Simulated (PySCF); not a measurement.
Gas-phase reaction: CH₃OCH₃ + 6 CH → C₂H₄O (ethylene oxide) + 2 C₃H₄ (propyne)

Computed with PySCF and rigid-rotor harmonic-oscillator thermochemistry at 1 bar. Table values come from the NASA 1993 polynomials. † marks an energy on the PBE0/def2-TZVP geometry and frequencies; other levels use their own. 6-31G* has spherical d functions here. Open shells (unrestricted): CH (multiplicity 2, electronic degeneracy 4); the rest are closed-shell singlets. Spin-orbit splitting is ignored; it lowers the true energy and changes the entropy of CH. B3LYP is the form with VWN-RPA correlation. The harmonic model lacks anharmonicity and excited electronic states, which grow with temperature; levels with a mode under 35 cm⁻¹ are left out. Internal rotation in CH₃OCH₃ is treated as a harmonic vibration of one conformer, which makes the entropy rough. The table's entry may be an old estimate for CH, C₂H₄O (ethylene oxide) (not checked at source). Warning, spin contamination: CH (M06-2X/def2-TZVP†, PBE/def2-SVP, PBE/def2-TZVP†, PBE0/def2-SVP†, r2SCAN/def2-TZVP†, LDA/def2-TZVP†, ωB97M-V/def2-TZVP†, ωB97X-V/def2-TZVP†).

```json
[
 {"level": "table", "ΔH°(298 K), kJ": "-3083.5", "minus table": "-", "ΔG°(800 K), kJ": "-2570.3"},
 {"level": "B3LYP/6-31G*", "ΔH°(298 K), kJ": "-3036.8", "minus table": "46.7", "ΔG°(800 K), kJ": "-2525.6"},
 {"level": "M06-2X/def2-TZVP†", "ΔH°(298 K), kJ": "-3107.3", "minus table": "-23.8", "ΔG°(800 K), kJ": "-2593.7"},
 {"level": "PBE/def2-SVP", "ΔH°(298 K), kJ": "-3278.1", "minus table": "-194.6", "ΔG°(800 K), kJ": "-2767.0"},
 {"level": "PBE/def2-TZVP†", "ΔH°(298 K), kJ": "-3218.8", "minus table": "-135.3", "ΔG°(800 K), kJ": "-2705.2"},
 {"level": "PBE0/def2-SVP†", "ΔH°(298 K), kJ": "-3191.5", "minus table": "-108.0", "ΔG°(800 K), kJ": "-2677.9"},
 {"level": "r2SCAN/def2-TZVP†", "ΔH°(298 K), kJ": "-3108.1", "minus table": "-24.6", "ΔG°(800 K), kJ": "-2594.5"},
 {"level": "LDA/def2-TZVP†", "ΔH°(298 K), kJ": "-3643.2", "minus table": "-559.7", "ΔG°(800 K), kJ": "-3129.6"},
 {"level": "ωB97M-V/def2-TZVP†", "ΔH°(298 K), kJ": "-3072.8", "minus table": "10.7", "ΔG°(800 K), kJ": "-2559.2"},
 {"level": "ωB97X-V/def2-TZVP†", "ΔH°(298 K), kJ": "-3057.6", "minus table": "25.9", "ΔG°(800 K), kJ": "-2544.0"}
]
```
